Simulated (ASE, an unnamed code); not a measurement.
One thermal frame of Be, cell Be96, first heated far above this temperature, then brought to it [in the CHGNet run: it was liquid; mean temperature 1669 K (target 1680 K); density 1.71 g/cm³, volume +8 % from the start crystal's], 1680 K, computed in the unnamed code (plane waves, PAW) at several levels on the same positions and k-sampling (one point, (1/4, 1/4, 1/4)); no spin polarisation or spin-orbit coupling.

The frame comes from MD with CHGNet (ASE). The base level is PBE (cutoff 420 eV), whose static pressure on this k-sampling is 3.0 GPa. On the run's last frame a denser k-mesh moved the forces by 0.067 eV/Å rms, the static pressure by -0.01 GPa and the free energy by -5 meV/atom, which is about how far such values are converged. That check is the base level's. Differences between levels on one k-sampling err less than the absolute values. Cutoffs of the other levels: 500 eV for r2SCAN, the files' default (420 eV for most) otherwise. Volume per atom 8.75 Å³.

| level | static pressure less the base's (GPa) | rms force change from the base (eV/Å) | cost |
|---|---|---|---|
| PBE | 0 | 0 | (base) |
| r2SCAN | +0.1 | 0.06 | roughly 2.2 core-minutes |

The unnamed code is a program for electronic structure.
